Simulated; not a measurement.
# Phonons of CdIr in the L11 ordering, part 2 of 3

Question: is the lattice of CdIr in the L11 ordering stable, and if so, what are its coupling constant and resistivity?

DFT PBEsol, scalar-relativistic, plane waves, PAW.

So far. Step 2 (Rough relaxation): The largest force is now zero by symmetry and the largest stress component 0.018 GPa. Step 3 (Relaxing cell and atoms): The largest force is now zero by symmetry and the largest stress component 0.0014 GPa. The relaxed cell has a = 2.855, c = 13.634 Å (conventional setting).

The structure was built from a prototype and need not be the compound's stable phase.

### 4. Relaxing tightly for phonons

No force is left; the cell is relaxed once more with another smearing and tight thresholds.

Contents of input.yaml:

```yaml
crystal:
  lattice:
    - [3.9695501404, 1.9510475851, 1.9510475851]
    - [1.9510475851, 3.9695501404, 1.9510475851]
    - [1.9510475851, 1.9510475851, 3.9695501404]
  atoms:
    - { symbol: Cd, position: [0.0, 0.0, 0.0] }
    - { symbol: Ir, position: [0.5, 0.5, 0.5] }
kpoints:
  mp_grid: { grid: [12, 12, 12] }
hamiltonian:
  xc: pbesol
scf:
  occupations: { method: methfessel_paxton, width: 0.2 }
output:
  forces: true
  stress: true
  eigenvalues: true
relax:
  adjacent_minimum: "off"
  f_tol: 0.001
  max_steps: 60
  cell: { stress_tol: 0.01 }
```

On the command line:

```bash
dft run input.yaml --threads 4 --pin off --max-ram 8192MiB --backend cpu --events-out ev --progress --plain --runs-dir out
```

Numbers of over 12 decimals in the logs are rounded to 6 here.

Output:

```text
[the first part of the log is left out]
  E_xc         = -443.018553
  E_vxc        = -522.178105  (∫ρ·V_xc dr)
  E_paw        = -13101.067148  (= ΣΔE_a)
  E_vpaw       = -771.477284  (= ΣTr[D̂ρ^β])
  E_aug_tail   = 0.000075  (compensation charges beyond the density's cutoff)
  E_ewald      = -5659.199647
  E_core_change = 0.607244  (= ΣΔE_core)
  E_smearing   = -0.002854  (= −TS)
  E_closure    = 0.000000  (closes the sum)
  Σ components = -19982.674832   (vs F -19982.674832, Δ=0.00e0)
[...]
--- Stress (GPa, compression-positive) ---
        0.000267       0.000485       0.000485
        0.000485       0.000267       0.000485
        0.000485       0.000485       0.000267
  P = ⅓ Tr σ = 0.0003 GPa (0.003 kbar)
--- Band table (eV; the first three rows and the last of 189) ---
[...]
--- Relaxed structure (3 steps of the walk, 2 accepted, 1 SCFs on fresh bases) ---
[...]
cell:  # Å, volume = 32.0685 Å³
    - [3.969469, 1.951067, 1.951067]
    - [1.951067, 3.969469, 1.951067]
    - [1.951067, 1.951067, 3.969469]
  atoms:
    - { symbol: Cd, position: [0, 0, 0] }
    - { symbol: Ir, position: [0.500000, 0.500000, 0.5] }
```

Run time: 4.8 s. Hardware: 4 threads of Intel Xeon Platinum 8488C (Sapphire Rapids), shared host; peak memory 0.5 GiB; 17 s of CPU time.

Little changed from the start: no atom moved by 0.005 Å and no cell edge by 0.1 %.

This step gave:

```
pressure        : 2.67e-4 GPa
volume per atom : 16.03 Å³
```

The largest force is now zero by symmetry and the largest stress component 4.9e-4 GPa, small enough for phonons.

### 5. Lattice stability: q 2×2×2, k 6×6×6

Couplings are defined for a stable lattice alone, so phonons come first.

Contents of input.yaml:

```yaml
crystal:
  lattice:
    - [3.9694689259, 1.9510665541, 1.9510665541]
    - [1.9510665541, 3.9694689259, 1.9510665541]
    - [1.9510665541, 1.9510665541, 3.9694689259]
  atoms:
    - { symbol: Cd, position: [0.0, 0.0, 0.0] }
    - { symbol: Ir, position: [0.5, 0.5, 0.5] }
kpoints:
  mp_grid: { grid: [6, 6, 6] }
hamiltonian:
  xc: pbesol
scf:
  occupations: { method: methfessel_paxton, width: 0.2 }
output:
  eigenvalues: true
phonons:
  method: dfpt
  qmesh: [2, 2, 2]
  temperatures: { t_max: 1000, t_step: 50 }
  qpath:
    path:
      - [[0.0, 0.0, 0.0], [0.5, 0.5, 0.5], [0.811417, 0.188583, 0.5]]
      - [[0.5, -0.188583, 0.188583], [0.5, 0.0, 0.0], [0.0, 0.0, 0.0], [0.3442915, -0.3442915, 0.0]]
      - [[0.6557085, 0.0, 0.3442915], [0.5, 0.0, 0.5], [0.0, 0.0, 0.0]]
    npoints: 10
```

Output:

```text
[...]
Crystal: 2 atoms, lattice volume = 32.068 Å³
Basis set: ecut = 420 eV, 645 PW (Γ), exchange–correlation on 72×72×72 points (8 copies of the dense FFT grid, shifted against one another)
Bands: 23, of which v1, the nominal top of the filled ones, is band 19 counted from 1 (18 counted from 0)
Symmetry: 12 space group operations
k-points: 32 of 216
[...]
SCF iter   1: F=—  HF=-19982.622721 eV  |F-HF|=—  |Δ(HF+E_count)|=         —  Δρ=8.49e-3  dr2=1.93e-2  ethr=1.77e-3  ⟨swp⟩=4.4  Hψ=2718  notcnv=0
[...]
SCF iter   9: F=-19982.617703 eV  HF=-19982.617703 eV  |F-HF|=0.00e0  |Δ(HF+E_count)|=  8.00e-11  S|Δr|=    0.00e0  Δρ=1.63e-7  dr2=5.30e-12  ethr=1.00e-12  ⟨swp⟩=4.9  Hψ=3377  notcnv=0
SCF 1 converged in 9 iterations: F = -19982.617703 eV  dr2 = 5.30e-12
[...]
phonons: the bands overlap, so this run is a metal and interpolates without the dipole-dipole term. If the crystal is really an insulator or semiconductor, its LO-TO splitting is missing
NSCF: frozen V_eff on 32 k-points
[...]
DFPT response loops at q = (0, 0, 0) (fractional): preconditioner auto → Kerker (q_TF=auto, 2.794 Å⁻¹) (partly filled bands, converged f_vac=0.000); β = 1.00, the filter's whole step (`scf.mixing.beta` (0.50) is not read by the response loops under this deck's `scf.mixing.preconditioner`; to damp them name `kerker` or `kerker_dos`, under which they read `scf.mixing.beta`, and type it under 1.00, their step now; both keys bind the ground state too); Broyden in place of MSR1
[...]
SCF converged after 9 iterations
Stability not checked: this state was not tested for a lower state beside it, because cold or Methfessel-Paxton smearing, or corrected tetrahedra, fill the levels in a way that the test cannot read (fill_not_monotonic; see scf.lower_state_search)
Free energy (F): -19982.617703 eV
[...]
Internal energy: -19982.613731 eV  (E = F + TS)
E sigma→0 (E₀):  -19982.616710 eV
Entropy (-TS):   -0.003972 eV (-1.986 meV/atom)
Fermi energy:    20.823628 eV
[...]
--- Band table (eV; the first three rows and the last of 32) ---
  k-point 0: bands = [... 15 lower, 18.6190, 18.6190, 19.5460, 20.8256, 20.8256, 25.0379, 34.3143, 35.1281]
  k-point 1: bands = [... 15 lower, 18.0856, 18.3982, 19.3057, 20.5443, 22.5364, 25.3508, 32.6158, 35.4244]
  k-point 2: bands = [... 15 lower, 17.3508, 19.1850, 19.9855, 20.9875, 23.8122, 26.6056, 28.1581, 31.9688]
  k-point 31: bands = [... 15 lower, 17.4618, 18.4678, 18.4678, 20.5726, 20.5726, 31.4746, 33.4029, 35.5851]
--- Phonons (Γ-DFPT): 2 representative perturbations + reference (Σ response iterations 7) ---
  ASR residual: 1.079e-4 → 0.000e0 eV/Å²; symmetrization residual: 3.445e-5 eV/Å²
  ASR residual per site (eV/Å²): 3.27e-5 1.08e-4
  Γ frequencies (cm⁻¹): 0.00 0.00 0.00 92.91 92.91 204.43
--- Phonons (arbitrary-q DFPT): 4 irreducible q on the 2×2×2 mesh ---
  q = [0.0000, 0.0000, 0.0000] (star 1, of the zone-centre solve; hermiticity 1.34e-5, symmetrization 3.65e-12): -0.00 -0.00 0.00 92.91 92.91 204.43
  q = [0.0000, 0.0000, -0.5000] (star 3, 4 solved perturbations in 360 linear systems a pass and spin channel, the states on 112 of 216 k-point pairs; hermiticity 1.21e-6, symmetrization 1.76e-13): -133.79 90.84 106.65 119.80 151.74 202.66
[...]
q = [-0.5000, -0.5000, -0.5000] (star 1, 2 solved perturbations on 68 of 216 k-point pairs; hermiticity 2.52e-12, symmetrization 1.80e-12): 52.61 52.61 79.96 79.96 129.06 173.96
  sum rule: each row above includes the acoustic sum rule's correction from the zone centre's row sums; it moved no ω² by more than (0.48 cm⁻¹)²
  mesh force constants: q→R imaginary residual 2.56e-17; ASR residual 1.079e-4 → 0.000e0 eV/Å²; symmetrization residual 2.665e-15 eV/Å²
  interpolated dispersion: 73 rows × 6 modes
  density of states and harmonic sums: on the 26×26×26 q-mesh, interpolated from the force constants of a 2×2×2 supercell (no non-analytic term)
  largest difference from the sums on the solved wave vectors: F 2.81e-2 eV, S 3.03e-5 and C_V 5.98e-6 eV/K
  zero-point energy: 0.037811 eV/cell   skipped modes (ω ≤ 0): 1775, of them read as no rigid motion or as one in doubt: 1772 (1.100e0 modes/cell left out, lowest -151.34 cm⁻¹)   left out of the sums: 1.83e-1 of the cell's modes: C_V's classical limit lies that fraction below 3 k_B per atom; for a crystal, a wire or a layer, F and S can be off by more, and a phonons.interpolated_qmesh denser along its periods is the remedy for the sampling
```

Wall time 27 s (4 threads); peak memory 0.71 GiB; 1.7 min of CPU time.

Numbers from this step:

| Item | Value |
| --- | --- |
| share of imaginary modes in the plain interpolation between solved wavevectors | 0.1815 |
| highest frequency, solved or plainly interpolated | 210.8 cm⁻¹ |

Solved on the 2×2×2 mesh alone; all other wavevectors are interpolated. Phonon branches along the path, in cm⁻¹:

| point | branch 1 | branch 2 | branch 3 | branch 4 | branch 5 | branch 6 |
| --- | --- | --- | --- | --- | --- | --- |
| Γ | 0 | 0 | 0 | 93 | 93 | 204 |
| halfway | 34 | 34 | 82 | 88 | 88 | 194 |
| T | 53 | 53 | 80 | 80 | 129 | 174 |
| halfway | -104 | 63 | 105 | 111 | 168 | 170 |
| H2 | -110 | -62 | 97 | 156 | 169 | 188 |
| jump to H0 | -110 | -62 | 97 | 156 | 169 | 188 |
| halfway | -116 | 17 | 98 | 152 | 155 | 193 |
| L | -134 | 91 | 107 | 120 | 152 | 203 |
| halfway | -87 | 61 | 66 | 106 | 153 | 185 |
| Γ | 0 | 0 | 0 | 93 | 93 | 204 |
| halfway | -94 | 21 | 83 | 119 | 164 | 181 |
| S0 | -105 | -71 | 96 | 157 | 171 | 186 |
| jump to S2 | -105 | -71 | 96 | 157 | 171 | 186 |
| halfway | -139 | 52 | 92 | 142 | 163 | 204 |
| F | -151 | 72 | 90 | 129 | 166 | 211 |
| halfway | -98 | 52 | 73 | 113 | 154 | 187 |
| Γ | 0 | 0 | 0 | 93 | 93 | 204 |

The phonon branches as a text plot (rows in cm⁻¹; labels by their first letter):

```
    203 |**                ****     ******         *******    ***
    188 |  **      ********    ** **      *** *** *       ****
    173 |    ******    ***      **           ******    *****
    158 |        * *************  *         *   *******     *
    143 |       *    *     *               *  **    *
    128 |    ***   **       **     *      *  *       ******  *
    113 |   *     *          ****** *    * **              ****
     98 |**    ************** **   ********   **********      ***
     83 |  *****            ******          **          ****
     67 |        ***             **        *         ****** **
     52 | *  ****   *      *       *      *         *      ** *
     37 |  ** *      *              *    *                   ***
     22 |**                          ** * ***                  **
      7 |*                            ****                      *
     -8 |                                    *     *            *
    -23 |      *                     *   *                     *
    -38 |             *             *         **
    -53 |                 *               *     *             *
    -68 |       *      * *         *              *
    -83 |        *      *         *        *     *           *
    -98 |         *     **       *          **  ***         *
   -114 |          *  **  *     *             **           *
   -129 |           **     *****                   *      *
   -144 |                                           ******
         Γ    T       H|H    L         Γ         S|S   F        Γ
```

Lowest modes at the softest wavevector of the mesh. Modes at q = (0.000, 0.500, 0.500), with each element's share of the kinetic energy (negative means imaginary):

| mode | frequency (cm⁻¹) | Cd % | Ir % |
| --- | --- | --- | --- |
| 1 | -151.3 | 10 | 90 |
| 2 | 71.9 | 26 | 74 |
| 3 | 90.2 | 18 | 82 |
| 4 | 129.2 | 74 | 26 |
| 5 | 165.6 | 83 | 17 |
| 6 | 210.8 | 89 | 11 |

Displacements in mode 1 (-151.3 cm⁻¹), the largest set to 1, in the home cell:
```
Cd1  0.24  0.32  0.32
Ir2 -1.00  0.41  0.41
```

Displacements in mode 3 (90.2 cm⁻¹), the largest set to 1, in the home cell:
```
Cd1  0.94  0.10  0.10
Ir2 -0.65 -1.00 -1.00
```

Among the solved wavevectors the lowest mode, translations apart, is -151 cm⁻¹, imaginary.

### 6. Lattice stability: q 3×3×3, k 9×9×9

An imaginary mode on so few k-points may come from the sampling, so the phonons are repeated with another q and k mesh.

Changes to input.yaml since step 5:

```diff
@@ -9,3 +9,3 @@
 kpoints:
-  mp_grid: { grid: [6, 6, 6] }
+  mp_grid: { grid: [9, 9, 9] }
 hamiltonian:
@@ -18,3 +18,3 @@
   method: dfpt
-  qmesh: [2, 2, 2]
+  qmesh: [3, 3, 3]
   temperatures: { t_max: 1000, t_step: 50 }
```

Output:

```text
[...]
Crystal: 2 atoms, lattice volume = 32.068 Å³
Basis set: ecut = 420 eV, 645 PW (Γ), exchange–correlation on 72×72×72 points (8 copies of the dense FFT grid, shifted against one another)
Bands: 23, of which v1, the nominal top of the filled ones, is band 19 counted from 1 (18 counted from 0)
Symmetry: 12 space group operations
k-points: 85 of 729
[...]
SCF iter   1: F=—  HF=-19982.662860 eV  |F-HF|=—  |Δ(HF+E_count)|=         —  Δρ=7.36e-3  dr2=1.58e-2  ethr=1.77e-3  ⟨swp⟩=4.4  Hψ=7222  notcnv=0
[...]
SCF iter   9: F=-19982.659043 eV  HF=-19982.659043 eV  |F-HF|=0.00e0  |Δ(HF+E_count)|=  1.82e-11  S|Δr|=    0.00e0  Δρ=1.23e-7  dr2=2.62e-12  ethr=1.00e-12  ⟨swp⟩=5.8  Hψ=8298  notcnv=0
SCF 1 converged in 9 iterations: F = -19982.659043 eV  dr2 = 2.62e-12
[...]
WARN: eigensolver did not converge (k=26): 1 band(s) unlocked after 20 sweeps at ethr=1.11e-12 eV (storage-precision floor; scheduled 1.00e-12 eV) (lowest unlocked band 22, counted from 0; max residual 9.10e-6 eV among the unlocked bands, 9.10e-6 eV over every band; other slots of this pass that fall short are told together in one closing line; warning suppressed until the next SCF loop or pass starts)
WARN: eigensolver did not converge in 2 slots of this pass, the one above among them; of largest residual over every band (k=26): 1 band(s) unlocked (lowest unlocked band 22, counted from 0; max residual 9.10e-6 eV among the unlocked bands, 9.10e-6 eV over every band); of lowest unlocked band (k=26): band 22
[...]
SCF converged after 9 iterations
[...]
Free energy (F): -19982.659043 eV
[...]
Internal energy: -19982.655022 eV  (E = F + TS)
E sigma→0 (E₀):  -19982.658038 eV
Entropy (-TS):   -0.004022 eV (-2.011 meV/atom)
Fermi energy:    20.803538 eV
[...]
--- Band table (eV; the first three rows and the last of 85) ---
  k-point 0: bands = [... 15 lower, 18.6310, 18.6310, 19.5396, 20.8106, 20.8106, 25.0253, 34.3193, 35.1286]
  k-point 1: bands = [... 15 lower, 18.3418, 18.8043, 18.9426, 20.6786, 21.8347, 25.1171, 34.0741, 35.5653]
  k-point 2: bands = [... 15 lower, 17.8661, 18.2420, 19.8127, 20.3479, 23.0727, 25.8370, 30.7327, 34.9507]
  k-point 84: bands = [... 15 lower, 17.7324, 18.2667, 18.8017, 20.4588, 20.4955, 31.8415, 33.1416, 35.2761]
[...]
ASR residual: 5.774e-5 → 0.000e0 eV/Å²; symmetrization residual: 3.207e-5 eV/Å²
  ASR residual per site (eV/Å²): 2.63e-5 5.77e-5
  Γ frequencies (cm⁻¹): 0.00 0.00 0.00 95.03 95.03 206.39
--- Phonons (arbitrary-q DFPT): 6 irreducible q on the 3×3×3 mesh ---
[...]
interpolated dispersion: 73 rows × 6 modes
[...]
```

Wall time 4 min (4 threads); peak memory 1.7 GiB; 16 min of CPU time.

This step gave:

```yaml
share_of_imaginary_modes_in_the_plain_interpolation_between_solved_wavevectors: 0.0667
highest_frequency_solved_or_plainly_interpolated: 213.2 cm⁻¹
```

Solved on the 3×3×3 mesh alone; all other wavevectors are interpolated. The phonon branches at the labelled points (cm⁻¹):

| point | branch 1 | branch 2 | branch 3 | branch 4 | branch 5 | branch 6 |
| --- | --- | --- | --- | --- | --- | --- |
| Γ | 0 | 0 | 0 | 95 | 95 | 206 |
| halfway | 33 | 33 | 80 | 90 | 90 | 196 |
| T | 54 | 54 | 81 | 81 | 129 | 175 |
| halfway | 50 | 89 | 107 | 113 | 173 | 177 |
| H2 | -78 | -61 | 107 | 156 | 169 | 188 |
| jump to H0 | -78 | -61 | 107 | 156 | 169 | 188 |
| halfway | -32 | 36 | 109 | 152 | 153 | 194 |
| L | 72 | 92 | 117 | 120 | 152 | 204 |
| halfway | 67 | 78 | 104 | 114 | 155 | 186 |
| Γ | 0 | 0 | 0 | 95 | 95 | 206 |
| halfway | 60 | 82 | 101 | 124 | 166 | 182 |
| S0 | -77 | -63 | 107 | 156 | 172 | 186 |
| jump to S2 | -77 | -63 | 107 | 156 | 172 | 186 |
| halfway | -56 | -16 | 99 | 141 | 169 | 206 |
| F | -34 | 51 | 96 | 127 | 177 | 213 |
| halfway | 55 | 67 | 102 | 118 | 158 | 190 |
| Γ | 0 | 0 | 0 | 95 | 95 | 206 |

The phonon branches as a text plot (rows in cm⁻¹; labels by their first letter):

```
    207 |**                 ***      *****          ******     **
    195 |  *        ***   **   *   **     **       *      * ***
    183 |   *    ***   ***      ***         *******    *****
    171 |    **** **** ***      **          ******* ***    *
    159 |        *    *****   **  *              ***        *
    147 |       *    *    ****             *  ***   *
    134 |     **    *       *      *      *  *       *       *
    122 |    *     *         ****   *      **         ******* *
    110 |   *    *************** *****   **      **          ***
     98 |**    ***            *** ** ***** ** ***  *********** **
     86 |  *********        **  **        * **                *
     74 |      *             ***  ***      *               *
     62 |     ****  *      **     *  *   ** * **         ***** *
     50 | * **    *                **    * * *        *** * ***
     38 |  *                        **  * *          *        ***
     25 | *        * *     *         ** **    **         *     *
     13 |*                            * *       *               *
      1 |*                             *
    -11 |                                           *
    -23 |                 *                             *
    -35 |           *                                 **
    -47 |             *  **                     *  * *
    -59 |            * ***                       ** *
    -72 |             ***                        ***
         Γ    T       H|H    L         Γ         S|S   F        Γ
```

Lowest modes at the softest wavevector of the mesh. The modes at q = (0.000, -0.333, 0.333) (shares of kinetic energy by element, %) (negative means imaginary):

| mode | frequency (cm⁻¹) | Cd % | Ir % |
| --- | --- | --- | --- |
| 1 | -76.7 | 10 | 90 |
| 2 | -61.9 | 1 | 99 |
| 3 | 107.4 | 12 | 88 |
| 4 | 154.5 | 92 | 8 |
| 5 | 175.3 | 99 | 1 |
| 6 | 182.0 | 86 | 14 |

Displacements in mode 1 (-76.7 cm⁻¹), the largest set to 1, in the home cell:
```
Cd1 -0.14 -0.36 -0.36
Ir2  1.00 -0.52 -0.52
```

Displacements in mode 5 (175.3 cm⁻¹), the largest set to 1, in the home cell:
```
Cd1  0.00 -1.00  1.00
Ir2  0.00 -0.09  0.09
```

The modes has structure finer than the step of the table below, so its rows give means over 10 cm⁻¹, whole bins alone (the curve runs from -86.7 to 229 cm⁻¹). Peaks (cm⁻¹: height): Cd 60.3: 0.00973, 125.8: 0.0273, 171.5: 0.0350, 189.4: 0.0338; Ir -58.9: 0.00764, 60.3: 0.0328, 100.0: 0.0509, 171.5: 0.00861.

Phonopy on the run's constants, 21x21x21 mesh, Gaussian sigma 2.3 cm⁻¹. The modes by wavenumber; means over each step; values in 1/cm⁻¹/cell:

| wavenumber (cm⁻¹) | Cd | Ir |
| --- | --- | --- |
| -80 | 1.3e-4 | 0.00105 |
| -70 | 5.2e-4 | 0.00386 |
| -60 | 6.9e-4 | 0.00637 |
| -50 | 7.2e-4 | 0.00627 |
| -40 | 8.5e-4 | 0.00599 |
| -30 | 8.8e-4 | 0.00512 |
| -20 | 5.9e-4 | 0.00381 |
| -10 | 3.8e-4 | 0.00223 |
| 0 | 1.7e-4 | 6.5e-4 |
| 10 | 2.6e-4 | 0.00143 |
| 20 | 8.4e-4 | 0.00334 |
| 30 | 0.00202 | 0.00809 |
| 40 | 0.00282 | 0.0115 |
| 50 | 0.00533 | 0.0191 |
| 60 | 0.00864 | 0.0300 |
| 70 | 0.00679 | 0.0252 |
| 80 | 0.00531 | 0.0213 |
| 90 | 0.00730 | 0.0213 |
| 100 | 0.0147 | 0.0474 |
| 110 | 0.0148 | 0.0299 |
| 120 | 0.0210 | 0.00756 |
| 130 | 0.0218 | 0.00442 |
| 140 | 0.0149 | 0.00197 |
| 150 | 0.0170 | 0.00151 |
| 160 | 0.0254 | 0.00413 |
| 170 | 0.0340 | 0.00798 |
| 180 | 0.0272 | 0.00746 |
| 190 | 0.0325 | 0.00665 |
| 200 | 0.0243 | 0.00360 |
| 210 | 0.00795 | 9.6e-4 |
| 220 | 1.4e-4 | 1.8e-5 |

No LO-TO term; unit eigenvectors of the mass-weighted matrix. Modes at Γ, with each element's share of the kinetic energy:

| mode | frequency (cm⁻¹) | symmetry | Cd % | Ir % |
| --- | --- | --- | --- | --- |
| 1 | 0.0 | unnamed | 37 | 63 |
| 2 | 0.0 | unnamed | 37 | 63 |
| 3 | 0.0 | unnamed | 37 | 63 |
| 4 | 95.0 | Eu | 63 | 37 |
| 5 | 95.0 | Eu | 63 | 37 |
| 6 | 206.4 | A2u | 63 | 37 |

Displacements in mode 4 (95.0 cm⁻¹), the largest set to 1:
```
Cd1 -0.73 -0.27  1.00
Ir2  0.43  0.16 -0.58
```

Displacements in mode 6 (206.4 cm⁻¹), the largest set to 1:
```
Cd1  1.00  1.00  1.00
Ir2 -0.58 -0.58 -0.58
```

Among the solved wavevectors the lowest mode, translations apart, is -76.7 cm⁻¹, imaginary.

(Continued in part 3 of 3.)

[Logs are printed without paths, hosts, clocks, repeated set-up lines and the standing remarks that a program may print on its own settings, such as how far it seeks lower states.]

[Hosts, paths, dates, database ids (printed as entryN), source tags and the programs' standing remarks are cut or masked in the printed files.]
